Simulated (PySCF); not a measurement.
Gas-phase reaction: Te(CH3)2 + 2 CH3 ⇌ H2Te + C4H10 (n-butane)

Energies from PySCF (xtb for GFN2), thermal terms from the rigid-rotor harmonic-oscillator model, ideal gas at 1 bar. † marks an energy on the PBE0/def2-TZVP geometry and frequencies; other levels use their own. MP2 freezes the core. Open shells (unrestricted): CH3 (multiplicity 2); the rest are closed-shell singlets. GFN2 has no spin-polarisation term. B3LYP is the form with VWN-RPA correlation. Te: scalar-relativistic def2 core potential, no spin-orbit coupling. MP2 isn't extrapolated to the basis-set limit.

```json
[
 {"level": "B3LYP/def2-TZVP†", "ΔH°(298 K), kJ": "-352"},
 {"level": "GFN2-xTB", "ΔH°(298 K), kJ": "-594"},
 {"level": "MP2/def2-SVP†", "ΔH°(298 K), kJ": "?"},
 {"level": "PBE0/def2-SVP†", "ΔH°(298 K), kJ": "?"},
 {"level": "PBE0/def2-TZVP", "ΔH°(298 K), kJ": "?"},
 {"level": "r2SCAN/def2-TZVP†", "ΔH°(298 K), kJ": "-341"},
 {"level": "LDA/def2-TZVP†", "ΔH°(298 K), kJ": "?"},
 {"level": "ωB97M-V/def2-TZVP†", "ΔH°(298 K), kJ": "-384"}
]
```

Complete the blanks.


- MP2/def2-SVP†, ΔH°(298 K), kJ: -415
- PBE0/def2-SVP†, ΔH°(298 K), kJ: -407
- PBE0/def2-TZVP, ΔH°(298 K), kJ: -371
- LDA/def2-TZVP†, ΔH°(298 K), kJ: -473
